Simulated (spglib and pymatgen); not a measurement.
```cif
data_Co45Ga6Nd6
_chemical_formula_sum 'Nd6 Ga6 Co45'
_space_group_name_H-M_alt 'R-3m :H'
_space_group_IT_number 166
_space_group_name_Hall '-R 3 2"'
_cell_length_a 8.45364
_cell_length_b 8.45364
_cell_length_c 12.28540
_cell_angle_alpha 90.000
_cell_angle_beta 90.000
_cell_angle_gamma 120.000
loop_
_atom_site_label
_atom_site_type_symbol
_atom_site_symmetry_multiplicity
_atom_site_Wyckoff_symbol
_atom_site_fract_x
_atom_site_fract_y
_atom_site_fract_z
_atom_site_occupancy
Nd1 Nd 6 c 0.00000 0.00000 0.35126 1
Ga1 Ga 6 c 0.00000 0.00000 0.10691 1
Co1 Co 9 d 0.50000 0.50000 0.50000 1
Co2 Co 18 f 0.00000 0.28629 0.00000 1
Co3 Co 18 h 0.50059 0.00119 0.15143 1
```

Question: How many optical modes are there at Γ, of which symmetry, and which show in IR and Raman spectra?

Answer: Point group -3m, 19 atoms in the primitive cell, 57 modes. Γ = 5A1g + 3A2g + 8Eg + 3A1u + 8A2u + 11Eu. Acoustic: A2u + Eu. IR active: 7A2u + 10Eu. Raman active: 5A1g + 8Eg. Silent: 3A2g + 3A1u. (Labels as in phonopy's character tables, standard setting.)

The structure is the DFT-relaxed one (GGA, GGA+U or r2SCAN) of Materials Project entry mp-1190065. (spglib and pymatgen; tolerance 0.01 Å.)
